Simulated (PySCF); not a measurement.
Gas-phase reaction: 3 ClF + 2 SnH2F2 → SnH3F + SnHCl3 + 3 F2

Method: PySCF energies plus ideal-gas RRHO corrections (1 bar). † marks an energy on the PBE0/def2-TZVP geometry and frequencies. MP2 freezes the core. All species are closed-shell singlets. B3LYP is the form with VWN-RPA correlation. Sn: scalar-relativistic def2 core potential, no spin-orbit coupling. SnH2F2, SnH3F, SnHCl3: computed as isolated molecules; such fragments, hydroxides, amides, oligomers or adducts are transient or little studied in the gas. MP2 isn't extrapolated to the basis-set limit; its ΔH°(298 K) is 577.0 kJ in def2-SVP and 641.2 kJ in def2-TZVPP. The harmonic model lacks anharmonicity and excited electronic states, which grow with temperature; levels with a mode under 35 cm⁻¹ are left out. Soft modes under 120 cm⁻¹ make the harmonic entropy rough for SnHCl3.

```json
[
 {"level": "B3LYP/def2-TZVP†", "ΔE electronic, kJ": "638", "ΔH°(298 K), kJ": "639", "ΔS°(298 K), J/K": "-21", "ΔG°(800 K), kJ": "655"},
 {"level": "BLYP/def2-TZVP†", "ΔE electronic, kJ": "622", "ΔH°(298 K), kJ": "623", "ΔS°(298 K), J/K": "-21", "ΔG°(800 K), kJ": "639"},
 {"level": "M06-2X/def2-TZVP†", "ΔE electronic, kJ": "672", "ΔH°(298 K), kJ": "672", "ΔS°(298 K), J/K": "-21", "ΔG°(800 K), kJ": "689"},
 {"level": "MP2/def2-TZVPP†", "ΔE electronic, kJ": "641", "ΔH°(298 K), kJ": "641", "ΔS°(298 K), J/K": "-21", "ΔG°(800 K), kJ": "658"},
 {"level": "PBE/def2-TZVP†", "ΔE electronic, kJ": "595", "ΔH°(298 K), kJ": "596", "ΔS°(298 K), J/K": "-21", "ΔG°(800 K), kJ": "612"},
 {"level": "PBE0/def2-SVP†", "ΔE electronic, kJ": "509", "ΔH°(298 K), kJ": "510", "ΔS°(298 K), J/K": "-21", "ΔG°(800 K), kJ": "526"}
]
```
ΔH° is lowest at PBE0/def2-SVP† and highest at M06-2X/def2-TZVP†. No reference value is set beside these.
